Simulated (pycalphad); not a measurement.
All values are pycalphad results on the COST 507 light-alloy database (1999) (1 atm), not direct measurements. The data set is of 1999 and partly superseded. Kinetics are ignored, which matters at the lower temperatures.

### Question
How does the equilibrium phase assembly of Cu-11.07Cr (wt.%) change on cooling from 2250 K to 525 K?

### Answer
```tsv
T (K)	phases above	phases below
1712.3	LIQUID	BCC_A2 + LIQUID
1347.9	BCC_A2 + LIQUID	BCC_A2 + FCC_A1
```
Changes were sought between steps of 75 K, so a narrower field can be missed.

FCC_A1 is fcc; BCC_A2 is bcc.
